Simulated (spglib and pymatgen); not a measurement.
Rb2Pt(CN)4 in Imma

Space group Imma (No. 74); a = 7.9814 Å, b = 11.3570 Å, c = 11.4020 Å, α = β = γ = 90.00°

```csv
atom,site,symmetry,x,y,z
Rb,4a,2/m..,0.0000,0.0000,0.0000
Rb,4e,mm2,0.0000,0.2500,0.2788
Pt,4d,.2/m.,0.2500,0.2500,0.7500
C,8i,.m.,0.2344,0.7500,0.0760
C,8g,.2.,0.2500,0.5749,0.2500
N,8i,.m.,0.2224,0.2500,0.0268
N,8g,.2.,0.2500,0.0287,0.2500
```

Question: List all atoms of the conventional cell.

Answer: 44 atoms, in fractional coordinates:

| atom | x | y | z |
|---|---|---|---|
| Rb | 0.0000 | 0.0000 | 0.0000 |
| Rb | 0.0000 | 0.5000 | 0.0000 |
| Rb | 0.5000 | 0.0000 | 0.5000 |
| Rb | 0.5000 | 0.5000 | 0.5000 |
| Rb | 0.0000 | 0.2500 | 0.2788 |
| Rb | 0.0000 | 0.7500 | 0.7212 |
| Rb | 0.5000 | 0.2500 | 0.2212 |
| Rb | 0.5000 | 0.7500 | 0.7788 |
| Pt | 0.2500 | 0.2500 | 0.7500 |
| Pt | 0.2500 | 0.7500 | 0.2500 |
| Pt | 0.7500 | 0.2500 | 0.7500 |
| Pt | 0.7500 | 0.7500 | 0.2500 |
| C | 0.2344 | 0.2500 | 0.9240 |
| C | 0.2344 | 0.7500 | 0.0760 |
| C | 0.2656 | 0.2500 | 0.5760 |
| C | 0.2656 | 0.7500 | 0.4240 |
| C | 0.7344 | 0.2500 | 0.5760 |
| C | 0.7344 | 0.7500 | 0.4240 |
| C | 0.7656 | 0.2500 | 0.9240 |
| C | 0.7656 | 0.7500 | 0.0760 |
| C | 0.2500 | 0.0749 | 0.7500 |
| C | 0.2500 | 0.4251 | 0.7500 |
| C | 0.2500 | 0.5749 | 0.2500 |
| C | 0.2500 | 0.9251 | 0.2500 |
| C | 0.7500 | 0.0749 | 0.7500 |
| C | 0.7500 | 0.4251 | 0.7500 |
| C | 0.7500 | 0.5749 | 0.2500 |
| C | 0.7500 | 0.9251 | 0.2500 |
| N | 0.2224 | 0.2500 | 0.0268 |
| N | 0.2224 | 0.7500 | 0.9732 |
| N | 0.2776 | 0.2500 | 0.4732 |
| N | 0.2776 | 0.7500 | 0.5268 |
| N | 0.7224 | 0.2500 | 0.4732 |
| N | 0.7224 | 0.7500 | 0.5268 |
| N | 0.7776 | 0.2500 | 0.0268 |
| N | 0.7776 | 0.7500 | 0.9732 |
| N | 0.2500 | 0.0287 | 0.2500 |
| N | 0.2500 | 0.4713 | 0.2500 |
| N | 0.2500 | 0.5287 | 0.7500 |
| N | 0.2500 | 0.9713 | 0.7500 |
| N | 0.7500 | 0.0287 | 0.2500 |
| N | 0.7500 | 0.4713 | 0.2500 |
| N | 0.7500 | 0.5287 | 0.7500 |
| N | 0.7500 | 0.9713 | 0.7500 |

Structure: Materials Project mp-1192027, relaxed with DFT. By spglib and pymatgen, symprec 0.01 Å.
